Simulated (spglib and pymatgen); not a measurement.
A powder of TlSbO3 is trigonal.

Simulated powder pattern, Ag Kα, λ = 0.560885 Å (kinematic, ideal powder, no thermal factors, no anomalous dispersion; the 18 strongest lines at most, above 1 %, up to 2θ = 30°):

| 2θ (°) | I/Imax (%) |
|---|---|
| 7.12 | 14 |
| 9.14 | 100 |
| 10.16 | 53 |
| 12.07 | 66 |
| 13.34 | 11 |
| 13.76 | 11 |
| 15.16 | 27 |
| 15.81 | 18 |
| 18.03 | 49 |
| 19.43 | 29 |
| 19.94 | 19 |
| 20.55 | 9.8 |
| 20.99 | 21 |
| 24.28 | 11 |
| 24.95 | 14 |
| 26.00 | 12 |
| 26.86 | 10 |
| 27.80 | 13 |

### Question
What lattice and cell parameters give these lines?

### Answer
Centring R, a = b = 5.333 Å, c = 21.738 Å, α = β = 90.00°, γ = 120.00°. Lines: 7.12° (1 0 -1 1), 9.14° (1 0 -1 4), 10.16° (0 1 -1 5), 12.07° (1 1 -2 0), 13.34° (0009), 13.76° (0 1 -1 8), 15.16° (0 2 -2 4), 15.81° (2 0 -2 5), 18.03° (1 1 -2 9)+(2 -1 -1 9), 19.43° (2 1 -3 4)+(3 -1 -2 4), 19.94° (1 2 -3 5)+(3 -2 -1 5), 20.55° (1 0 -1 13), 20.99° (3 0 -3 0), 24.28° (2 2 -4 0), 24.95° (0 3 -3 9)+(3 0 -3 9), 26.00° (4 -3 -1 4)+(1 3 -4 4), 26.86° (3 -1 -2 13)+(2 1 -3 13), 27.80° (4 -2 -2 9)+(2 2 -4 9). The structure behind the pattern has space group R-3, hexagonal axes (No. 148); the lines alone need not fix it.

Structure: Materials Project mp-30058, relaxed with DFT. (spglib and pymatgen; tolerance 0.01 Å.)
